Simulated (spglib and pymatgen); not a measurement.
Space group Pbam (No. 55); a = 7.5342 Å, b = 15.4026 Å, c = 3.8916 Å, α = 90.00°, β = 90.00°, γ = 90.00°

| atom | site | symmetry | x | y | z |
|---|---|---|---|---|---|
| La | 4g | ..m | 0.1073 | 0.2835 | 0.0000 |
| La | 4g | ..m | 0.2545 | 0.0360 | 0.0000 |
| In | 4h | ..m | 0.4241 | 0.3709 | 0.5000 |
| Ni | 4h | ..m | 0.0566 | 0.4266 | 0.5000 |
| Ni | 4h | ..m | 0.3074 | 0.1803 | 0.5000 |

List the strongest reflections for Cu Kα radiation (λ = 1.54184 Å).

Simulated powder pattern, Cu Kα, λ = 1.54184 Å (kinematic, ideal powder, no thermal factors, no anomalous dispersion; the 30 strongest lines at most, above 1 %, up to 2θ = 90°):

```tsv
2θ (°)	d (Å)	I/Imax (%)	hkl
25.99	3.429	14	(140)
26.34	3.384	14	(220)
29.41	3.037	19	(230)
31.19	2.868	36	(131)
31.37	2.851	20	(150)
32.72	2.737	100	(041)
33.10	2.707	28	(201)
33.27	2.693	17	(240)
33.62	2.666	85	(211)
34.87	2.573	99	(141)
35.14	2.554	69	(221)
36.99	2.430	11	(160)
37.57	2.394	14	(231)
37.67	2.388	58	(320)
37.72	2.385	24	(250)
42.81	2.112	30	(170)
46.68	1.946	48	(002)
48.82	1.865	18	(180)
49.84	1.830	16	(420)
54.56	1.682	17	(181)
55.50	1.656	22	(421)
56.45	1.630	43	(361)
60.35	1.534	13	(191)
61.47	1.508	26	(322)
61.51	1.508	11	(252)
65.19	1.431	16	(172)
67.79	1.382	10	(521)
69.33	1.355	10	(531)
69.85	1.347	12	(182)
70.67	1.333	11	(422)
```

The structure is the DFT-relaxed one (GGA, GGA+U or r2SCAN) of Materials Project entry mp-1106017. Analysis: spglib and pymatgen, 0.01 Å.
